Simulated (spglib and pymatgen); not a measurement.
Space group Fm-3m (No. 225); a = 8.236 Å, b = 8.236 Å, c = 8.236 Å, α = 90.00°, β = 90.00°, γ = 90.00°

| atom | site | symmetry | x | y | z |
|---|---|---|---|---|---|
| Ba | 8c | -43m | 0.2500 | 0.2500 | 0.2500 |
| Mn | 4b | m-3m | 0.5000 | 0.5000 | 0.5000 |
| Nb | 4a | m-3m | 0.0000 | 0.0000 | 0.0000 |
| O | 24e | 4m.m | 0.0000 | 0.0000 | 0.2464 |

**Question.** Generate every atomic position in the conventional cell.

**Answer.** 40 atoms, in fractional coordinates:

```json
[
 {"atom": "Ba", "x": "0.2500", "y": "0.2500", "z": "0.2500"},
 {"atom": "Ba", "x": "0.2500", "y": "0.2500", "z": "0.7500"},
 {"atom": "Ba", "x": "0.2500", "y": "0.7500", "z": "0.2500"},
 {"atom": "Ba", "x": "0.2500", "y": "0.7500", "z": "0.7500"},
 {"atom": "Ba", "x": "0.7500", "y": "0.2500", "z": "0.2500"},
 {"atom": "Ba", "x": "0.7500", "y": "0.2500", "z": "0.7500"},
 {"atom": "Ba", "x": "0.7500", "y": "0.7500", "z": "0.2500"},
 {"atom": "Ba", "x": "0.7500", "y": "0.7500", "z": "0.7500"},
 {"atom": "Mn", "x": "0.0000", "y": "0.0000", "z": "0.5000"},
 {"atom": "Mn", "x": "0.0000", "y": "0.5000", "z": "0.0000"},
 {"atom": "Mn", "x": "0.5000", "y": "0.0000", "z": "0.0000"},
 {"atom": "Mn", "x": "0.5000", "y": "0.5000", "z": "0.5000"},
 {"atom": "Nb", "x": "0.0000", "y": "0.0000", "z": "0.0000"},
 {"atom": "Nb", "x": "0.0000", "y": "0.5000", "z": "0.5000"},
 {"atom": "Nb", "x": "0.5000", "y": "0.0000", "z": "0.5000"},
 {"atom": "Nb", "x": "0.5000", "y": "0.5000", "z": "0.0000"},
 {"atom": "O", "x": "0.0000", "y": "0.0000", "z": "0.2464"},
 {"atom": "O", "x": "0.0000", "y": "0.0000", "z": "0.7536"},
 {"atom": "O", "x": "0.0000", "y": "0.2464", "z": "0.0000"},
 {"atom": "O", "x": "0.0000", "y": "0.2536", "z": "0.5000"},
 {"atom": "O", "x": "0.0000", "y": "0.5000", "z": "0.2536"},
 {"atom": "O", "x": "0.0000", "y": "0.5000", "z": "0.7464"},
 {"atom": "O", "x": "0.0000", "y": "0.7464", "z": "0.5000"},
 {"atom": "O", "x": "0.0000", "y": "0.7536", "z": "0.0000"},
 {"atom": "O", "x": "0.2464", "y": "0.0000", "z": "0.0000"},
 {"atom": "O", "x": "0.2464", "y": "0.5000", "z": "0.5000"},
 {"atom": "O", "x": "0.2536", "y": "0.0000", "z": "0.5000"},
 {"atom": "O", "x": "0.2536", "y": "0.5000", "z": "0.0000"},
 {"atom": "O", "x": "0.5000", "y": "0.0000", "z": "0.2536"},
 {"atom": "O", "x": "0.5000", "y": "0.0000", "z": "0.7464"},
 {"atom": "O", "x": "0.5000", "y": "0.2464", "z": "0.5000"},
 {"atom": "O", "x": "0.5000", "y": "0.2536", "z": "0.0000"},
 {"atom": "O", "x": "0.5000", "y": "0.5000", "z": "0.2464"},
 {"atom": "O", "x": "0.5000", "y": "0.5000", "z": "0.7536"},
 {"atom": "O", "x": "0.5000", "y": "0.7464", "z": "0.0000"},
 {"atom": "O", "x": "0.5000", "y": "0.7536", "z": "0.5000"},
 {"atom": "O", "x": "0.7464", "y": "0.0000", "z": "0.5000"},
 {"atom": "O", "x": "0.7464", "y": "0.5000", "z": "0.0000"},
 {"atom": "O", "x": "0.7536", "y": "0.0000", "z": "0.0000"},
 {"atom": "O", "x": "0.7536", "y": "0.5000", "z": "0.5000"}
]
```

The structure is the DFT-relaxed one (GGA, GGA+U or r2SCAN) of Materials Project entry mp-1228414. Analysis: spglib and pymatgen, 0.01 Å.
